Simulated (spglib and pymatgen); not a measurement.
# Sr₂H₄Pd in Pnma

Space group Pnma (No. 62); a = 7.6496 Å, b = 5.5206 Å, c = 9.7460 Å, α = β = γ = 90.00°

```json
[
 {"atom": "Sr", "site": "4c", "symmetry": ".m.", "x": "0.3500", "y": "0.2500", "z": "0.0915"},
 {"atom": "Sr", "site": "4c", "symmetry": ".m.", "x": "0.0089", "y": "0.2500", "z": "0.8313"},
 {"atom": "H", "site": "4c", "symmetry": ".m.", "x": "0.1753", "y": "0.2500", "z": "0.5888"},
 {"atom": "H", "site": "4c", "symmetry": ".m.", "x": "0.4922", "y": "0.2500", "z": "0.3995"},
 {"atom": "H", "site": "8d", "symmetry": "1", "x": "0.1763", "y": "0.5155", "z": "0.3399"},
 {"atom": "Pd", "site": "4c", "symmetry": ".m.", "x": "0.2605", "y": "0.2500", "z": "0.4159"}
]
```

The cell is strained by +2 % along [001]; perpendicular directions and fractional coordinates are kept.

**Question.** Which space group has the crystal after this change?

**Answer.** Orthorhombic, point group mmm (order 8, from 8), Pearson symbol oP28. (No energy is implied.) Sites in one of the equivalent settings:

Space group Pnma (No. 62); a = 7.6496 Å, b = 5.5206 Å, c = 9.9409 Å, α = β = γ = 90.00°

```
atom  site  symmetry       x       y       z
----  ----  --------  ------  ------  ------
Sr      4c       .m.  0.3500  0.2500  0.0915
Sr      4c       .m.  0.0089  0.2500  0.8313
H       4c       .m.  0.1753  0.2500  0.5888
H       4c       .m.  0.4922  0.2500  0.3995
H       8d         1  0.1763  0.5155  0.3399
Pd      4c       .m.  0.2605  0.2500  0.4159
```

The structure is the DFT-relaxed one (GGA, GGA+U or r2SCAN) of Materials Project entry mp-1179173. Analysis: spglib and pymatgen, 0.01 Å.
